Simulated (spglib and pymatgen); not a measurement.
# TlBF$_{4}$: one structure

```
TlBF4
1.0
    9.07305     0.00000     0.00000
    0.00000     5.53944     0.00000
    0.00000     0.00000     7.25346
Tl B F
4 4 16
Direct
  0.68532   0.25000   0.33704
  0.31468   0.75000   0.66296
  0.81468   0.75000   0.83704
  0.18532   0.25000   0.16296
  0.06186   0.25000   0.69242
  0.93814   0.75000   0.30758
  0.43814   0.75000   0.19242
  0.56186   0.25000   0.80758
  0.42335   0.54293   0.30559
  0.57665   0.45707   0.69441
  0.07665   0.45707   0.80559
  0.92335   0.54293   0.19441
  0.92335   0.95707   0.19441
  0.07665   0.04293   0.80559
  0.57665   0.04293   0.69441
  0.42335   0.95707   0.30559
  0.17518   0.25000   0.56034
  0.82482   0.75000   0.43966
  0.32482   0.75000   0.06034
  0.67518   0.25000   0.93966
  0.92304   0.25000   0.60917
  0.07696   0.75000   0.39083
  0.57696   0.75000   0.10917
  0.42304   0.25000   0.89083
```

**Question.** Give the reciprocal lattice vectors (with 2π) and the volume of the Brillouin zone.

**Answer.** rows in 1/Å:
```
0.6925  0.0000  0.0000
0.0000  1.1343  0.0000
0.0000  0.0000  0.8662
```

Zone volume 0.6804 Å⁻³.

**Question.** Reduce the Γ-centred 5×8×6 Monkhorst–Pack mesh by symmetry and time reversal: how many points are left?

**Answer.** 60 of 240.

Coordinates from mp-30548 of the Materials Project (computed, not measured). (spglib and pymatgen; tolerance 0.01 Å.)
